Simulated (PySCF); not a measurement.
Gas-phase reaction: 4 Sb + 3 C4H10 (isobutane) → 4 SbH3 + 3 C4H6 (butadiene)

Method: PySCF energies (xtb for GFN2) plus ideal-gas RRHO corrections (1 bar). † marks an energy on the PBE0/def2-TZVP geometry and frequencies; other levels use their own. MP2 freezes the core. Open shells (unrestricted): Sb (multiplicity 4); the rest are closed-shell singlets. GFN2 has no spin-polarisation term. Sb: scalar-relativistic def2 core potential, no spin-orbit coupling. MP2 isn't extrapolated to the basis-set limit.

| level | ΔH°(298 K), kJ |
|---|---|
| BLYP/def2-TZVP† | ___ |
| GFN2-xTB | 242 |
| MP2/def2-SVP† | ___ |
| PBE/def2-SVP | 148 |
| LDA/def2-TZVP† | -6 |

### Question
What belongs in the gaps?

### Answer

- BLYP/def2-TZVP†, ΔH°(298 K), kJ: -25
- MP2/def2-SVP†, ΔH°(298 K), kJ: 522
